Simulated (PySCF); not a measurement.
Input for PySCF: U-HF/LANL2DZ on FIMg (SMILES [F][Mg][I]), a point of a bond scan (R = 2.532 Å).

```python
from pyscf import gto, scf, dft, mp
from pyscf.data.elements import chemcore

mol = gto.M(
    atom='''
    Mg   -0.00000000   -0.00000000   -1.60062692
    F    -0.00000000   -0.00000000   -3.35143998
    I     0.00000000    0.00000000    0.93151854
    ''',
    basis='lanl2dz',
    ecp={'I': 'lanl2dz', 'Mg': 'lanl2dz'},
    charge=0, spin=0, verbose=3, max_memory=1800)
mf = scf.UHF(mol)
mf.conv_tol = 1e-8
mf.max_cycle = 100
mf.init_guess_breaksym = True
mf.kernel()
if not mf.converged:
    mf = mf.newton().run(mf.mo_coeff, mf.mo_occ)
for _ in range(4):
    mo, _, stable, _ = mf.stability(return_status=True)
    if stable:
        break
    mf.kernel(mf.make_rdm1(mo, mf.mo_occ))
```

The log:

```
converged SCF energy = -111.536659602266  <S^2> = 3.062901e-10  2S+1 = 1
<class 'pyscf.scf.uhf.UHF'> wavefunction is stable in the internal stability analysis
```

The calculation finished and met its thresholds.

Cost: very roughly 0.6 core-seconds.
